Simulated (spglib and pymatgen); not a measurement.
Space group Fm-3m (No. 225); a = b = c = 8.340 Å, α = β = γ = 90.00°

```csv
atom,site,symmetry,x,y,z
Ba,8c,-43m,0.2500,0.2500,0.2500
In,4b,m-3m,0.5000,0.5000,0.5000
Os,4a,m-3m,0.0000,0.0000,0.0000
O,24e,4m.m,0.0000,0.0000,0.2392
```

### Question
How many optical modes are there at Γ, of which symmetry, and which show in IR and Raman spectra?

### Answer
Point group m-3m, 10 atoms in the primitive cell, 30 modes. Γ = A1g + Eg + T1g + 2T2g + 5T1u + T2u. Acoustic: T1u. IR active: 4T1u. Raman active: A1g + Eg + 2T2g. Silent: T1g + T2u. (Labels as in phonopy's character tables, standard setting.)

Structure: Materials Project mp-1207040, relaxed with DFT. (spglib and pymatgen; tolerance 0.01 Å.)
